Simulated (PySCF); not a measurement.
Method: B3LYP-D3(BJ)/def2-TZVP in PySCF. All species are isolated molecules in the gas phase. One relaxed conformer stands for a flexible species; it need not be the lowest. B3LYP has the VWN-RPA correlation part, as in Gaussian. Delta-SCF ions had no search for a lower state. Excitations are Tamm–Dancoff values on a coarser integration grid. The basis has no diffuse functions, so Rydberg states are missing or too high.

Reference species (SMILES): `CC1(C)C=C1` (neutral, multiplicity 1).

- vertical ionisation energy (Delta-SCF): 9.32 eV
- brightest of the four lowest singlets (TDA): 6.61 eV
- T1 excitation (TDA): 4.23 eV
- HOMO–LUMO gap: 6.87 eV

After one change: the vertical ionisation energy (Delta-SCF) falls by 0.91 eV; the brightest of the four lowest singlets (TDA) falls by 0.48 eV; the T1 excitation (TDA) falls by 1.02 eV; the HOMO–LUMO gap falls by 1.42 eV.

### Question
Which change was made? The new species is one of these.
(A) `CC1=CCC1`
(B) `CC=C1CC1`
(C) `CC1=C(C)C1`
(D) `C=C/C=C/C` (C–C–C–C torsion 180°)

### Answer
D, `C=C/C=C/C` (C–C–C–C torsion 180°)
